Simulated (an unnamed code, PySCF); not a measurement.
Reaction (SMILES): COB(F)F → [CH2]OB(F)F + H atom (the C-H bond at the site shown breaks; other sites are not compared here)
Structures are relaxed separately at B3LYP-D3(BJ)/def2-TZVP in the unnamed code, one conformer each, not searched for the lowest.

Wanted: bond dissociation energy (electronic energy difference), in kcal/mol. Cores are frozen in the correlated levels unless marked. UHF or UKS for open shells. Spin-orbit coupling is left out. Non-relativistic. CBS(X,Y): correlation extrapolated as X^-3; Hartree-Fock from the larger set. [CCSD(T)-MP2]/basis is that difference in the basis named.

```json
[
 {"level": "HF/6-31G", "program": "unnamed code", "bond dissociation energy (kcal/mol)": "82.7"},
 {"level": "HF/def2-TZVPD", "program": "PySCF", "bond dissociation energy (kcal/mol)": "81.7"}
]
```

Problem. Estimate the value at RI-MP2/CBS(cc-pVTZ,cc-pVQZ)+[CCSD(T)-MP2]/cc-pVTZ as computed with the unnamed code.

Solution. 107.4 kcal/mol
